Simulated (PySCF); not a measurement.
C$_{3}$H$_{8}$O, charge +1, doublet, at a GFN2-xTB geometry (a state made from the parent by changing its charge; the spin is typed, not shown lowest); TPSS/STO-3G (PySCF).

The PySCF input:
```python
from pyscf import gto, scf, dft

mol = gto.M(
    atom='''
C    -1.116861    0.914490   -0.182673
C    -0.006005   -0.105539   -0.230221
C     1.421784    0.380144    0.025257
O    -0.230049   -1.293251    0.385200
H    -0.857331    1.808543   -0.743132
H    -1.302693    1.200901    0.858247
H    -2.061505    0.522876   -0.565910
H     0.102490   -0.343248   -1.335715
H     1.487976    0.654811    1.083730
H     2.153720   -0.414391   -0.123320
H     1.671464    1.234952   -0.595177
H    -1.147241   -1.453003    0.665500
''',
    basis='sto-3g',
    charge=1,
    spin=1,
    verbose=4,
)

mf = dft.UKS(mol)
mf.xc = 'tpss'
mf.level_shift = 0.3
mf.max_cycle = 100
mf.kernel()
mf.analyze()
```

Question: Predict the main parts of the log of this PySCF run.

Answer: 
```
PySCF version 2.14.0

[INPUT] verbose = 4
[INPUT] num. atoms = 12
[INPUT] num. electrons = 33
[INPUT] charge = 1
[INPUT] spin (= nelec alpha-beta = 2S) = 1
[INPUT] symmetry False subgroup None
[INPUT] Mole.unit = angstrom
[INPUT] Symbol           X                Y                Z      unit          X                Y                Z       unit  Magmom
[...]
nuclear repulsion = 135.322874935736
number of shells = 20
number of NR pGTOs = 84
number of NR cGTOs = 28
basis = sto-3g
ecp = {}

******** <class 'pyscf.dft.uks.UKS'> ********
method = UKS
initial guess = minao
damping factor = 0
level_shift factor = 0.3
DIIS = <class 'pyscf.scf.diis.CDIIS'>
diis_start_cycle = 1
diis_space = 8
diis_damp = 0
SCF conv_tol = 1e-09
SCF conv_tol_grad = None
SCF max_cycles = 100
direct_scf = True
direct_scf_tol = 1e-13
number electrons alpha = 17  beta = 16
XC library pyscf.dft.libxc version 7.1.2
    S. Lehtola, C. Steigemann, M. J. T. Oliveira, and M. A. L. Marques,  SoftwareX 7, 1–5 (2018)
XC functionals = tpss
    J. Tao, J. P. Perdew, V. N. Staroverov, and G. E. Scuseria,  Phys. Rev. Lett. 91, 146401 (2003)
    J. P. Perdew, J. Tao, V. N. Staroverov, and G. E. Scuseria,  J. Chem. Phys. 120, 6898 (2004)
    J. Tao, J. P. Perdew, V. N. Staroverov, and G. E. Scuseria,  Phys. Rev. Lett. 91, 146401 (2003)
    J. P. Perdew, J. Tao, V. N. Staroverov, and G. E. Scuseria,  J. Chem. Phys. 120, 6898 (2004)
radial grids:
    Treutler-Ahlrichs [JCP 102, 346 (1995); DOI:10.1063/1.469408] (M4) radial grids

becke partition: Becke, JCP 88, 2547 (1988); DOI:10.1063/1.454033
pruning grids: <function nwchem_prune>
grids dens level: 3
symmetrized grids: False
atomic radii adjust function: <function treutler_atomic_radii_adjust>
small_rho_cutoff = 0
Set gradient conv threshold to 3.16228e-05
tot grids = 134904
init E= -192.150704410542

cycle= 1 E= -191.558998847312  delta_E= 0.592  |g|= 0.337  |ddm|= 2.81
cycle= 2 E= -191.598134903618  delta_E= -0.0391  |g|= 0.308  |ddm|= 0.745
cycle= 3 E= -191.640080327162  delta_E= -0.0419  |g|= 0.127  |ddm|= 0.224
cycle= 4 E= -191.648385281157  delta_E= -0.0083  |g|= 0.0407  |ddm|= 0.109
cycle= 5 E= -191.649335481592  delta_E= -0.00095  |g|= 0.0111  |ddm|= 0.0394
cycle= 6 E= -191.649414900824  delta_E= -7.94e-05  |g|= 0.00356  |ddm|= 0.0114
cycle= 7 E= -191.649425523479  delta_E= -1.06e-05  |g|= 0.00144  |ddm|= 0.00412
cycle= 8 E= -191.649427873579  delta_E= -2.35e-06  |g|= 0.000641  |ddm|= 0.00196
cycle= 9 E= -191.6494285068  delta_E= -6.33e-07  |g|= 0.000384  |ddm|= 0.00108
cycle= 10 E= -191.649428757475  delta_E= -2.51e-07  |g|= 0.000224  |ddm|= 0.000671
cycle= 11 E= -191.649428855694  delta_E= -9.82e-08  |g|= 0.000145  |ddm|= 0.000436
cycle= 12 E= -191.649428898835  delta_E= -4.31e-08  |g|= 9.38e-05  |ddm|= 0.000296
cycle= 13 E= -191.649428917904  delta_E= -1.91e-08  |g|= 6.52e-05  |ddm|= 0.000204
cycle= 14 E= -191.649428927334  delta_E= -9.43e-09  |g|= 4.38e-05  |ddm|= 0.000145
cycle= 15 E= -191.649428932032  delta_E= -4.7e-09  |g|= 2.91e-05  |ddm|= 0.000105
cycle= 16 E= -191.649428934397  delta_E= -2.36e-09  |g|= 2.11e-05  |ddm|= 7.63e-05
cycle= 17 E= -191.649428935672  delta_E= -1.28e-09  |g|= 1.52e-05  |ddm|= 5.7e-05
cycle= 18 E= -191.649428936384  delta_E= -7.12e-10  |g|= 1.08e-05  |ddm|= 4.36e-05
Extra cycle  E= -191.649428937221  delta_E= -8.38e-10  |g|= 1.27e-05  |ddm|= 0.000146
converged SCF energy = -191.649428937221  <S^2> = 0.75273949  2S+1 = 2.0027376
**** SCF Summaries ****
Total Energy =                        -191.649428937221472
Nuclear Repulsion Energy =             135.322874935736451
One-electron Energy =                 -518.297770160844948
Two-electron Energy =                  191.325466287887053
Two-electron Coulomb Energy =          218.810016444989202
DFT Exchange-Correlation Energy =      -27.484550157102149
**** MO energy ****
                             alpha | beta                alpha | beta
[...]
To work with the spin densities directly, `use mulliken_meta_spin()` only printing them here.

 ** Mulliken spin pop alpha/beta on meta-lowdin orthogonal AOs **
 ** Mulliken Spin Density (per AO)  **
spin_pop of  0 C 1s       -0.00000
spin_pop of  0 C 2s        0.00088
spin_pop of  0 C 2px       0.00159
spin_pop of  0 C 2py       0.01438
spin_pop of  0 C 2pz       0.00625
spin_pop of  1 C 1s       -0.00000
spin_pop of  1 C 2s       -0.00767
spin_pop of  1 C 2px      -0.00195
spin_pop of  1 C 2py       0.01302
spin_pop of  1 C 2pz       0.03247
spin_pop of  2 C 1s       -0.00000
spin_pop of  2 C 2s        0.00592
spin_pop of  2 C 2px       0.04046
spin_pop of  2 C 2py       0.02234
spin_pop of  2 C 2pz       0.01711
spin_pop of  3 O 1s       -0.00000
spin_pop of  3 O 2s        0.01135
spin_pop of  3 O 2px       0.03252
spin_pop of  3 O 2py       0.10759
spin_pop of  3 O 2pz       0.48764
spin_pop of  4 H 1s       -0.00143
spin_pop of  5 H 1s        0.02172
spin_pop of  6 H 1s        0.00573
spin_pop of  7 H 1s        0.18027
spin_pop of  8 H 1s        0.02815
spin_pop of  9 H 1s       -0.00081
spin_pop of  10 H 1s       -0.00219
spin_pop of  11 H 1s       -0.01535
 ** Mulliken Spin Density (per atom)  **
spin density of  0 C =      0.02310
spin density of  1 C =      0.03588
spin density of  2 C =      0.08583
spin density of  3 O =      0.63910
spin density of  4 H =     -0.00143
spin density of  5 H =      0.02172
spin density of  6 H =      0.00573
spin density of  7 H =      0.18027
spin density of  8 H =      0.02815
spin density of  9 H =     -0.00081
spin density of  10 H =     -0.00219
spin density of  11 H =     -0.01535
 ** Mulliken pop alpha/beta on meta-lowdin orthogonal AOs **
 ** Mulliken pop       alpha | beta **
[...]
In total            17.00000 | 16.00000
 ** Mulliken atomic charges   ( Nelec_alpha | Nelec_beta ) **
charge of  0C =     -0.13442  (     3.07876      3.05566 )
charge of  1C =      0.10187  (     2.96701      2.93113 )
charge of  2C =     -0.10252  (     3.09418      3.00835 )
charge of  3O =      0.12128  (     4.25891      3.61981 )
charge of  4H =      0.09972  (     0.44943      0.45085 )
charge of  5H =      0.09108  (     0.46532      0.44360 )
charge of  6H =      0.08416  (     0.46078      0.45505 )
charge of  7H =      0.17534  (     0.50246      0.32220 )
charge of  8H =      0.09862  (     0.46477      0.43661 )
charge of  9H =      0.09426  (     0.45246      0.45327 )
charge of  10H =      0.09865  (     0.44958      0.45177 )
charge of  11H =      0.27197  (     0.35634      0.37169 )

WARN: System has nonzero charge 1; the dipole moment is origin-dependent.
Location of origin: [0. 0. 0.]

Dipole moment(X, Y, Z, Debye): -1.59107, -1.22128, -0.07944
```
